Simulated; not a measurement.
Molecule: Au3, charge 0, multiplicity 2. The spin state was set by rule; other spins were not relaxed. 
Coordinates optimised at B3LYP-D3(BJ)/def2-TZVP:
```
Au
Au 1 2.6399
Au 1 2.6399 2 70.72
```
Charge 0, spin multiplicity 2.

Property: atomisation energy (electronic, to ground-state atoms), in eV. Valence correlation only, unless marked. Open shells are spin-unrestricted. No spin-orbit coupling. The frozen core is the preceding noble-gas configuration, with the filled d and f shells of earlier blocks. In def2 rows, elements after Kr have scalar-relativistic effective core potentials. The coupled-cluster limit lacks core correlation, which all-electron functionals hold. Basis-set limits of correlation are two-point, X^-3; Hartree-Fock from the larger set. The bracket is a focal-point correction in the basis named.

```
level           program  atomisation energy (eV)
--------------  -------  -----------------------
PBE/def2-TZVPD  unnamed                     3.40
```

**Question.** What does RI-MP2/CBS(def2-TZVPPD,def2-QZVPPD)+[CCSD(T)-MP2]/def2-SVPD give?

**Answer.** 3.37 eV, so PBE/def2-TZVPD differs from it by 0.03 eV.
